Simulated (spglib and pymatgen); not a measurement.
The cell below is in an arbitrary setting: basis, origin, orientation and order of atoms are not standard.

```
Tl2SeO4
1.0
   -7.96051     5.84526    11.34329
    0.00000     5.84526    11.34329
    7.96051     0.00000   -11.34329
O Se Tl
16 4 8
Direct
  0.13752   0.71825   0.10519
  0.18236   0.17341   0.10519
  0.67154   0.44950   0.67563
  0.14100   0.44950   0.14509
  0.38046   0.21004   0.88455
  0.20267   0.15310   0.91348
  0.91100   0.21004   0.41509
  0.96701   0.88876   0.64670
  0.98732   0.86845   0.45499
  0.02868   0.59236   0.41509
  0.43589   0.91988   0.64670
  0.73379   0.12198   0.91348
  0.49814   0.59236   0.88455
  0.25868   0.83182   0.14509
  0.78922   0.83182   0.67563
  0.03216   0.32361   0.45499
  0.05046   0.30531   0.95872
  0.19320   0.16257   0.60146
  0.97648   0.87929   0.95872
  0.11922   0.73655   0.60146
  0.60110   0.25467   0.61845
  0.74530   0.61047   0.61845
  0.58718   0.76859   0.25651
  0.13434   0.22143   0.30367
  0.58250   0.27327   0.30367
  0.56858   0.78719   0.94173
  0.42438   0.43139   0.94173
  0.03534   0.82043   0.25651
```

Q: What is the symmetry of this crystal? Give space group, standard cell and sites.

A: Orthorhombic, point group mmm, Pearson symbol oP28; the primitive cell holds 28 atoms. Sites, in one of the equivalent choices of origin:

Space group Pnma (No. 62); a = 7.961 Å, b = 5.845 Å, c = 11.343 Å, α = β = γ = 90.00°

```csv
atom,site,symmetry,x,y,z
Tl,4c,.m.,0.1779,0.2500,0.0884
Tl,4c,.m.,0.0259,0.7500,0.2736
Se,4c,.m.,0.2130,0.2500,0.4286
O,4c,.m.,0.0156,0.2500,0.3834
O,4c,.m.,0.2276,0.2500,0.5751
O,8d,1,0.3088,0.0153,0.3803
```

The structure is the DFT-relaxed one (GGA, GGA+U or r2SCAN) of Materials Project entry mp-4449. Worked out with spglib and pymatgen to 0.01 Å.
